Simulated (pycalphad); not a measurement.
Source of the numbers: pycalphad with the COST 507 light-alloy database (1999); pressure 1 atm. These are 1990s assessments: newer ones move some temperatures and phases. Diffusion is slow at the low end, where real alloys seldom reach equilibrium.

Problem. How does the equilibrium phase assembly of Mo-79.34Ti (wt.%) change on cooling from 3100 K to 500 K?

Solution. 
| T (K) | phases above | phases below |
|---|---|---|
| 2041.2 | LIQUID | BCC_A2 + LIQUID |
| 2007.7 | BCC_A2 + LIQUID | BCC_A2 |
| 948.7 | BCC_A2 | BCC_A2 + HCP_A3 |
Changes were sought between steps of 50 K, so a narrower field can be missed.

BCC_A2 is bcc; HCP_A3 is hcp.
